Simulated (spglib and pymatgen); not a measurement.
## Lu₆MnBi₂ structure problem

```
CELL_PARAMETERS angstrom
      8.02255     0.00000     0.00000
     -4.01127     6.94773     0.00000
      0.00000     0.00000     4.30781
ATOMIC_POSITIONS crystal
  Lu 0.23284 0.00000 0.50000
  Lu 0.76716 0.76716 0.50000
  Lu 0.00000 0.23284 0.50000
  Lu 0.61043 0.00000 0.00000
  Lu 0.38957 0.38957 0.00000
  Lu 0.00000 0.61043 0.00000
  Mn 0.00000 0.00000 0.00000
  Bi 0.33333 0.66667 0.50000
  Bi 0.66667 0.33333 0.50000
```

Problem. Give the reciprocal lattice vectors (with 2π) and the volume of the Brillouin zone.

Solution. rows in 1/Å:
```
0.7832  0.4522  0.0000
0.0000  0.9044  0.0000
0.0000  0.0000  1.4586
```

Zone volume 1.033 Å⁻³.

Problem. Reduce the Γ-centred 4×4×5 Monkhorst–Pack mesh by symmetry and time reversal: how many points are left?

Solution. 12 of 80.

Coordinates from mp-1206034 of the Materials Project (computed, not measured). Analysis: spglib and pymatgen, 0.01 Å.
